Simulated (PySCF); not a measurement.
Gas-phase reaction: 6 CH3GeH3 → Ge2H6 + 2 C3H7 (i-propyl) + 4 GeH4

Energies from PySCF, thermal terms from the rigid-rotor harmonic-oscillator model, ideal gas at 1 bar. † marks an energy on the PBE0/def2-TZVP geometry and frequencies; other levels use their own. 6-31G* has spherical d functions here. Open shells (unrestricted): C3H7 (i-propyl) (multiplicity 2); the rest are closed-shell singlets. Ge: all electrons, no relativistic terms.

ωB97X-V/def2-TZVP† gives ΔH°(298 K) = 422 kJ.

Question: What do HF/6-31G*, PBE0/def2-SVP†, PBE/def2-SVP give?

Answer: HF/6-31G*: 266 kJ; PBE0/def2-SVP†: 377 kJ; PBE/def2-SVP: 373 kJ. For scale, ΔH°(298 K) is 422 kJ at this level, 428 kJ at ωB97M-V/def2-TZVP†, and runs from 266 to 482 kJ over the 18 levels computed.
